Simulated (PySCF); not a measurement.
Gas-phase reaction: TiCl4.H2O = TiCl4 + H2O

Method: PySCF energies plus ideal-gas RRHO corrections (1 bar). † marks an energy on the PBE0/def2-TZVP geometry and frequencies; other levels use their own. CCSD(T) freezes the core. 6-31G* has spherical d functions here. All species are closed-shell singlets. B3LYP is the form with VWN-RPA correlation. Adducts (TiCl4.H2O) have no counterpoise correction, and HF, PBE, BLYP, B3LYP and PBE0 lack dispersion. TiCl4.H2O: computed as isolated molecules; such fragments, hydroxides, amides, oligomers or adducts are transient or little studied in the gas. CCSD(T) isn't extrapolated to the basis-set limit. The harmonic model lacks anharmonicity and excited electronic states, which grow with temperature; levels with a mode under 35 cm⁻¹ are left out. Soft modes under 120 cm⁻¹ make the harmonic entropy rough for TiCl4.H2O, TiCl4. Warning, large T1 diagnostic: TiCl4, TiCl4.H2O (CCSD(T)/def2-SVP†).

ΔH° and ΔS° at 298 K: B3LYP/def2-TZVP† 17 kJ, 116 J/K; BLYP/def2-TZVP† 11 kJ, 116 J/K; CCSD(T)/def2-SVP† 51 kJ, 116 J/K; HF/6-31G* 47 kJ, 113 J/K.

Q: With the heat capacities included, give log10 K (1 bar) at 600, 1000, 1600, 2000, 2500 K from B3LYP/def2-TZVP†, BLYP/def2-TZVP†, CCSD(T)/def2-SVP†, HF/6-31G*.

A: 
| T (K) | B3LYP/def2-TZVP† | BLYP/def2-TZVP† | CCSD(T)/def2-SVP† | HF/6-31G* |
|---|---|---|---|---|
| 600 | 4.4 | 5.0 | 1.5 | 1.7 |
| 1000 | 4.8 | 5.1 | 3.0 | 3.1 |
| 1600 | 4.9 | 5.1 | 3.8 | 3.8 |
| 2000 | 4.8 | 5.0 | 3.9 | 3.9 |
| 2500 | 4.8 | 4.9 | 4.1 | 4.0 |
